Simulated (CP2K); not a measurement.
Troubleshooting CP2K: a failed run on a sheet of Ta2N (3 atoms in the cell). The aim is a self-consistent single point with DFT PBE, GPW, DZVP-MOLOPT-PBE-GTH basis, GTH-PBE potentials (POTENTIAL_UZH).

Cell that was meant: a = 2.8917 Å, b = 2.8917 Å, c = 16.3511 Å, α = 90.00°, β = 90.00°, γ = 120.00°.

Part of the input:

```
        METHOD BROYDEN_MIXING
        ALPHA 0.2
        NBUFFER 10
        BETA 0
      &END MIXING
      &SMEAR ON
        METHOD MARZARI_VANDERBILT
```

Output (repeated stretches shortened):

```
 GLOBAL| Method name                                                        CP2K
 GLOBAL| Project name                                                        run
 GLOBAL| Run type                                                   ENERGY_FORCE

 CELL| Volume [angstrom^3]:                                           118.404557
   [... lines left out ...]
 *******************************************************************************
 BRILLOUIN| K-point scheme                                        Monkhorst-Pack
 BRILLOUIN| K-Point grid                                            11   11    1
 BRILLOUIN| K-point symmetry accuracy                               0.100000E-05
 BRILLOUIN| K-Point point group symmetrization                               OFF
 BRILLOUIN| Wavefunction type                                            COMPLEX
 BRILLOUIN| List of Kpoints [2 Pi/Bohr]                                       61
 BRILLOUIN| Number           Weight            X              Y              Z
 BRILLOUIN|     1           0.01653       -0.45455       -0.45455        0.00000
 BRILLOUIN|     2           0.01653       -0.45455       -0.36364        0.00000
 BRILLOUIN|     3           0.01653       -0.45455       -0.27273        0.00000
   [... 58 lines left out ...]
 *******************************************************************************

 *******************************************************************************
 *   ___                                                                       *
 *  /   \                                                                      *
 * [ABORT]                                                                     *
 *  \___/      Mixing employing the Kerker damping factor needs BETA /= 0.0    *
 *    |                                                                        *
 *  O/|                                                                        *
 * /| |                                                                        *
 * / \                                             qs_scf_initialization.F:740 *
 *******************************************************************************

 ===== Routine Calling Stack =====

            3 qs_energies
            2 qs_forces
            1 CP2K
Abort(1) on node 0 (rank 0 in comm 0): application called MPI_Abort(MPI_COMM_WORLD, 1) - process 0
```

Task: Read the log: what does the program object to, and what is the fix?

Result: The fault is a screening parameter of zero in the density mixing; here the program stops on it instead of giving results. To fix it, leave the parameter to its default or give it a positive value. The program stopped before any SCF iteration.

An input that runs soundly differs in these lines (not the only fix; some lines may just follow from the change or write a value another way):
```diff
-        BETA 0
```

With that input, the run converged in 21 iterations: free energy E − TS -3435.5459 eV; Fermi level (on the code's own zero) 1.49 eV; pressure averaged over the cell with its vacuum 14.58 GPa; largest force (vector length) 2.786 eV/Å (DFT PBE, GPW, DZVP-MOLOPT-PBE-GTH basis, GTH-PBE potentials (POTENTIAL_UZH)).

On the sound input: the starting cell was generated: these elements placed on a structure prototype, without a prior relaxation; it need not be a known phase or ordering of this composition. Its atoms were displaced at random. Spin polarisation is off; with an odd number of electrons in the cell that forces a metal, and a magnetic state may lie lower. Values carry the incompleteness of an atom-centred basis. Forces in this geometry exceed 1 eV/Å.
